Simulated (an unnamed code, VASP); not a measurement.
# HfMoN2 (HfN-MoN rocksalt ordered along 001): VASP beside the unnamed code, part 2 of 2

Aim: how closely do two programs agree when they are given the same cell, functional and k mesh? The cell is generated by rule, not measured, and may not be a known phase. The cell is taken from a series of runs on this material, whose earlier steps may have relaxed, scaled, displaced or heated it; both programs get it as it stands.

VASP 6.6.1 and the unnamed code.

So far: The starting structure; the unnamed code: relaxation of cell and atoms, PBE, pair 1; VASP: relaxation of cell and atoms, PBE, pair 1; Side by side.

### Step 5. VASP: relaxation of cell and atoms, PBE, pair 2

Level of this step: PBE, no spin polarisation; plane waves and PAW (Hf_pv, N, Mo_sv); invented cell (VASP).

The relaxed volume is the usual yardstick between codes: in a stiff, nearly cubic crystal its relative difference is about their pressure difference at one cell divided by the bulk modulus.

Input file INCAR:

```
SYSTEM = HfMoN2
PREC = Accurate
ENCUT = 600
EDIFF = 1E-07
NELM = 120
ISMEAR = 0
SIGMA = 0.1
LREAL = .FALSE.
ALGO = Normal
GGA = PE
NBANDS = 23
LASPH = .TRUE.
LORBIT = 11
LWAVE = .FALSE.
LCHARG = .FALSE.
ISIF = 3
IBRION = 2
NSW = 80
EDIFFG = -0.005
GGA_COMPAT = .FALSE.
NELMIN = 4
KPAR = 2
```

Input file POSCAR:

```
HfMoN2
1.0
    2.2259100000      2.2259100000      0.0000000000
   -2.2259100000      2.2259100000      0.0000000000
    0.0000000000      0.0000000000      4.4392680000
Hf N Mo
1 2 1
Direct
    0.0000000000      0.0000000000      0.0000000000
    0.5000000000      0.5000000000      0.0000000000
    0.0000000000      0.0000000000      0.5000000000
    0.5000000000      0.5000000000      0.5000000000
```

Input file KPOINTS:

```
Automatic mesh
0
Gamma
10 10 8
0 0 0
```

The projector-augmented-wave data sets are Hf_pv, N and Mo_sv (PBE family, release 64).

Run with:

```console
mpirun -np 2 vasp_std
```

Numbers of over 12 decimals in the logs are rounded to 6 here.

The program printed:

```text
[... set-up lines as in an earlier step ...]
 entering main loop
       N       E                     dE             d eps       ncg     rms          rms(c)
DAV:   1     0.272617992032E+03    0.27262E+03   -0.21746E+04  4830   0.169E+03
DAV:   2    -0.348342282208E+02   -0.30745E+03   -0.29682E+03  5866   0.443E+02
DAV:   3    -0.477493174088E+02   -0.12915E+02   -0.12702E+02  6275   0.868E+01
DAV:   4    -0.479038290279E+02   -0.15451E+00   -0.15421E+00  5573   0.975E+00
[...]
DAV:  14    -0.412546547932E+02    0.23984E-05   -0.54985E-06  6042   0.179E-02    0.257E-02
DAV:  15    -0.412546550218E+02   -0.22867E-06   -0.60430E-07  5541   0.614E-03    0.421E-03
DAV:  16    -0.412546549710E+02    0.50775E-07   -0.95646E-08  3462   0.276E-03
   1 F= -.41254655E+02 E0= -.41247323E+02  d E =-.412547E+02
[...]
2 F= -.41253428E+02 E0= -.41246832E+02  d E =0.122666E-02
[...]
3 F= -.41258914E+02 E0= -.41251996E+02  d E =-.425942E-02
[...]
4 F= -.41258981E+02 E0= -.41252140E+02  d E =-.667495E-04
[...]
5 F= -.41259298E+02 E0= -.41252426E+02  d E =-.383352E-03
[...]
reached required accuracy - stopping structural energy minimisation
```

Hardware: 2 MPI ranks of AMD EPYC 9R14 (Zen 4), shared host.

OUTCAR, selected parts (step 5):

```text
  Total        0.0002368      0.0002368     -0.0000533      0.0000000     -0.0000000      0.0000000
  in kB        0.0086738      0.0086738     -0.0019518      0.0000000     -0.0000000      0.0000000
  external PRESSURE =       0.0051319 kB  Pullay stress =       0.0000000 kB

 POSITION                                       TOTAL-FORCE (eV/Angst)
 -----------------------------------------------------------------------------------
      0.00000      0.00000      4.45710         0.000000      0.000000      0.000000
      0.00000      2.21532      4.45710         0.000000      0.000000      0.000000
      0.00000      0.00000      2.22855         0.000000      0.000000      0.000000
      0.00000      2.21532      2.22855        -0.000000     -0.000000      0.000000
 -----------------------------------------------------------------------------------
    total drift:                               -0.000000      0.000000      0.000000

  FREE ENERGIE OF THE ION-ELECTRON SYSTEM (eV)
  ---------------------------------------------------
  free  energy   TOTEN  =       -41.2592977405 eV

  energy  without entropy=      -41.2455544138  energy(sigma->0) =      -41.25242608

[... 1 part as in an earlier step ...]

[... 3 further parts left out ...]
[key lines of the parts left out:]
E-fermi :  10.4852
```

### Step 6. The unnamed code: relaxation of cell and atoms, PBE, pair 2

The same cell, functional, mesh and smearing now go to the unnamed code, which takes its cutoff from its data sets.

The cell is taken from a series of runs on this material, whose earlier steps may have relaxed, scaled, displaced or heated it; both programs get it as it stands.

Input file input.yaml:

```yaml
crystal:
  lattice:
    - [2.2259099417, 2.2259099417, 0.0]
    - [-2.2259099417, 2.2259099417, 0.0]
    - [0.0, 0.0, 4.4392677326]
  atoms:
    - { symbol: Hf, position: [0.0, 0.0, 0.0] }
    - { symbol: "N", position: [0.5, 0.5, 0.0] }
    - { symbol: Mo, position: [0.5, 0.5, 0.5] }
    - { symbol: "N", position: [0.0, 0.0, 0.5] }
kpoints:
  mp_grid: { grid: [10, 10, 8] }
hamiltonian:
  xc: pbe
scf:
  occupations: { method: gaussian, width: 0.1 }
output:
  forces: true
  stress: true
  eigenvalues: true
relax:
  adjacent_minimum: "off"
  f_tol: 0.005
  max_steps: 80
  cell: { stress_tol: 0.05 }
```

Run with:

```console
dft run input.yaml --threads 4 --pin off --max-ram 16384MiB --backend cpu --events-out ev --progress --plain --runs-dir out
```

The program printed:

```text
[...]
Crystal: 4 atoms, lattice volume = 43.990 Å³
Basis set: ecut = 420 eV, 855 PW (Γ), exchange–correlation on 48×48×60 points (8 copies of the dense FFT grid, shifted against one another)
Bands: 30, of which v1, the nominal top of the filled ones, is band 25 counted from 1 (24 counted from 0)
Symmetry: 16 space group operations
[...]
k-points: 105 of 800
[...]
--- Relaxed structure (5 steps of the walk, 5 accepted, 1 SCFs on fresh bases) ---
[...]
cell:  # Å, volume = 43.9764 Å³
    - [2.218856, 2.218856, 0]
    - [-2.218856, 2.218856, 0]
    - [0, 0, 4.466128]
  atoms:
    - { symbol: Hf, position: [0, 0, 0] }
    - { symbol: N, position: [0.500000, 0.500000, 0] }
    - { symbol: Mo, position: [0.500000, 0.500000, 0.500000] }
    - { symbol: N, position: [0, 0, 0.500000] }
[key lines of the parts left out:]
SCF converged after 6 iterations
Free energy (F): -21448.860786 eV
Fermi energy:    22.080698 eV
P = ⅓ Tr σ = -0.0001 GPa (-0.001 kbar)
```

Run time: 11 s. Hardware: 4 threads of Arm Neoverse V2, shared host; peak memory 0.46 GiB.

### Step 7. Differences

What differs besides the data sets and the points named for the pairs above, as far as they apply: the data sets hold 50 valence electrons in the unnamed code (on its default PAW (the set named soft_2) files) and 34 in VASP. Total energies have different zeros and are not compared.

Both answers:

```csv
quantity,unnamed code,VASP,difference
volume (Å³),43.98,43.75,+0.52 %
"edge a after relaxation, in the typed setting (Å)",3.138,3.133,+0.16 %
"edge c after relaxation, in the typed setting (Å)",4.466,4.457,+0.20 %
```

### Step 8. Summary of results

| Item | Value |
| --- | --- |
| difference in volume (relaxation of cell and atoms, PBE, pair 1) | 0.52 % |
| difference in volume (relaxation of cell and atoms, PBE, pair 2) | 0.52 % |

The difference in volume is 0.52 % (relaxation of cell and atoms, PBE, pair 1), within the 1.2 % picked in this series as the mark of a large difference, as far as the stopping tolerances let one tell. The data sets hold unlike numbers of valence electrons (50 in the unnamed code and 34 in VASP), so part of the differences may come from the potentials. 1 further pair of this series is not shown here. Such differences can come from data sets, numerical settings and the points named under the comparisons, not from the functional's error against experiment.

[Lines on the potential files, build, host, timing and source positions are cut from VASP's logs without a mark.]

[Logs are printed without paths, hosts, clocks, repeated set-up lines and the standing remarks that a program may print on its own settings, such as how far it seeks lower states.]

[Hosts, paths, dates, database ids (printed as entryN), source tags and the programs' standing remarks are cut or masked in the printed files.]

[VASP runs that did not converge can be left out without a line of their own.]
